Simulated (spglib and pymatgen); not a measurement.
SrCu₂(BO₃)₂ in I4cm

```cif
data_B8Cu8O24Sr4
_chemical_formula_sum 'Sr4 Cu8 B8 O24'
_space_group_name_H-M_alt 'I4cm'
_space_group_IT_number 108
_space_group_name_Hall 'I 4 -2c'
_cell_length_a 9.10031
_cell_length_b 9.10031
_cell_length_c 6.83807
_cell_angle_alpha 90.000
_cell_angle_beta 90.000
_cell_angle_gamma 90.000
loop_
_atom_site_label
_atom_site_type_symbol
_atom_site_symmetry_multiplicity
_atom_site_Wyckoff_symbol
_atom_site_fract_x
_atom_site_fract_y
_atom_site_fract_z
_atom_site_occupancy
Sr1 Sr 4 a 0.00000 0.00000 0.49840 1
Cu1 Cu 8 c 0.11580 0.38420 0.25250 1
B1 B 8 c 0.29775 0.20225 0.25145 1
O1 O 8 c 0.40370 0.09630 0.26000 1
O2 O 16 d 0.14820 0.16980 0.24800 1
```

Question: Describe the stacking of atomic layers parallel to (001) and the surface mesh of an ideal cut.

Answer: Surface mesh 9.100 Å × 9.100 Å, angle 90.0°, area 82.82 Å². The stacking repeats (up to a lateral shift) every 3.419 Å. Layers (atoms within 0.1 Å grouped), per mesh:

```
layer  height (Å)       atoms  gap to next (Å)
-----  ----------  ----------  ---------------
1            0.03  O12 B4 Cu4             1.68
2            1.71         Sr2             1.73
```

The structure is the DFT-relaxed one (GGA, GGA+U or r2SCAN) of Materials Project entry mp-1191148. By spglib and pymatgen, symprec 0.01 Å.
